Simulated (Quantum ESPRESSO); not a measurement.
Rb₂AlTlH₆, space group Fm-3m (No. 225):

```xyz
10
Lattice="0.0000 4.3434 4.3434 4.3434 0.0000 4.3434 4.3434 4.3434 0.0000" Properties=species:S:1:pos:R:3 pbc="T T T"
Rb     2.1717     2.1717     2.1717
Rb     6.5150     6.5150     6.5150
Al     4.3434     4.3434     4.3434
Tl     0.0000     0.0000     0.0000
H      6.1314     4.3434     4.3434
H      2.5553     4.3434     4.3434
H      4.3434     6.1314     4.3434
H      4.3434     2.5553     4.3434
H      4.3434     4.3434     6.1314
H      4.3434     4.3434     2.5553
```
The geometry is a computed Materials Project entry, not a measured one. It is Rb2AlTlH6 in Fm-3m; whether this form has been observed was not checked. Stability against distortions was not tested.

```tsv
site	Wyckoff letter	site symmetry
Rb	c	-43m
Al	b	m-3m
Tl	a	m-3m
H	e	4mm
```

Cores are frozen. Against all-electron runs on small test molecules, this scheme's |Vzz| missed by −3 to +1 % on H.

### Question
Where does symmetry force the field gradient to vanish or to be axial, and what does PBE PAW (JTH datasets; density from pw.x of a modified build of Quantum ESPRESSO, gradients reconstructed from it by a script) give?

### Answer
```csv
site,by symmetry,Vzz (a.u.),η_Q
Rb,vanishes (cubic site),0,–
Al,vanishes (cubic site),0,–
Tl,vanishes (cubic site),0,–
H,"axial, η = 0 (an axis of order 3 or more)",0.054,0.00
```
